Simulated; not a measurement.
This concerns the energy change on adding O to slab B from O2 (gas). Reaction: cell B + 1/2 O2 (gas) → cell A. A negative value means that the right-hand side lies lower.

Cell A: a slab of TiN (rock salt, Fm-3m) cut along (100), 11 atoms, square cell of 3.00 Å (9.0 Å²), symmetry P4mm within 0.02 Å, 10.6 Å thick under 16 Å of vacuum, in-plane vectors held at the crystal's; planes from bottom to top: TiN × 4 | O | Ti | O, its two faces unlike (dipole correction applied); added, foreign or displaced atoms, above the top plane and within the planes: O bound to 5 Ti at 2.16–2.18 Å; O bound to 1 Ti at 1.59 Å; partly filled levels (a metallic host or states in the gap) with PBE; against B it holds O more, on a cell with two atoms a plane; spin state with PBE: run without spin, k-point mesh 10×10×1.
```yaml
crystal:
  lattice:
    - [3.00299, 0.00000, 0.00000]
    - [0.00000, 3.00299, 0.00000]
    - [0.00000, 0.00000, 26.21653]
  atoms:
    - { symbol: Ti, position: [0.00000, 0.00000, 0.30681] }
    - { symbol: N, position: [0.50000, 0.50000, 0.30024] }
    - { symbol: Ti, position: [0.50000, 0.50000, 0.38451] }
    - { symbol: N, position: [0.00000, 0.00000, 0.38229] }
    - { symbol: Ti, position: [0.00000, 0.00000, 0.46349] }
    - { symbol: N, position: [0.50000, 0.50000, 0.46490] }
    - { symbol: Ti, position: [0.50000, 0.50000, 0.54352] }
    - { symbol: N, position: [0.00000, 0.00000, 0.54527] }
    - { symbol: Ti, position: [0.00000, 0.00000, 0.64428] }
    - { symbol: O, position: [0.50000, 0.50000, 0.62588] }
    - { symbol: O, position: [0.00000, 0.00000, 0.70509] }
```

Cell B: a slab of TiN (rock salt, Fm-3m) cut along (100), 10 atoms, square cell of 3.00 Å (9.0 Å²), symmetry P4mm within 0.02 Å, 8.8 Å thick under 16 Å of vacuum, in-plane vectors held at the crystal's; planes from bottom to top: TiN × 4 | TiO, its two faces unlike (dipole correction applied); added, foreign or displaced atoms, above the top plane: O bound to 5 Ti at 2.15–2.35 Å; partly filled levels (a metallic host or states in the gap) with PBE; spin state with PBE: run without spin, k-point mesh 10×10×1.
```yaml
crystal:
  lattice:
    - [3.00299, 0.00000, 0.00000]
    - [0.00000, 3.00299, 0.00000]
    - [0.00000, 0.00000, 24.49374]
  atoms:
    - { symbol: Ti, position: [0.00000, 0.00000, 0.33126] }
    - { symbol: N, position: [0.50000, 0.50000, 0.32383] }
    - { symbol: Ti, position: [0.50000, 0.50000, 0.41272] }
    - { symbol: N, position: [0.00000, 0.00000, 0.41324] }
    - { symbol: Ti, position: [0.00000, 0.00000, 0.49986] }
    - { symbol: N, position: [0.50000, 0.50000, 0.49999] }
    - { symbol: Ti, position: [0.50000, 0.50000, 0.58552] }
    - { symbol: N, position: [0.00000, 0.00000, 0.58550] }
    - { symbol: Ti, position: [0.00000, 0.00000, 0.66655] }
    - { symbol: O, position: [0.50000, 0.50000, 0.68155] }
```

Reference: an isolated O2 molecule (triplet) in a box of 11 × 11 × 13 Å.

Computed with an electronic-structure code (plane waves, PAW), its PAW set soft_1, cutoff 420 eV, 500 eV for r2SCAN. The structures are at rest with PBE, within the held lattices; other levels are single points on them. Neutral cells; Fermi-Dirac smearing of at most 0.05 eV in the solids, energies taken to zero width. The lattices are those relaxed with PBE, so at other levels the solids can be strained, which adds to the spread. A dispersion term (D3(BJ), or D4 for r2SCAN) was computed beside these levels and is taken off wherever the name lacks it. Space groups of crystals are read within 0.01 Å. No zero-point or thermal terms. No structure search was made; lower ones may exist. Values are for these cell sizes. Cell A has symmetry P4mm within 0.02 Å and got no random move, so less symmetric positions, which may lie lower, weren't tried. Cell B has symmetry P4mm within 0.02 Å and got no random move, so less symmetric positions, which may lie lower, weren't tried.

Q: What value does r2SCAN give?

A: -3.24 eV, for cell B + 1/2 O2 (gas) → cell A.

Q: How does the value move with the functional?

A: 
```
Method  value (eV)  less r2SCAN
------  ----------  -----------
PBE          -2.90         0.34
```

The levels shown span 0.34 eV, from r2SCAN (-3.24) to PBE (-2.90).

The program is a quantum-chemistry and plane-wave code.
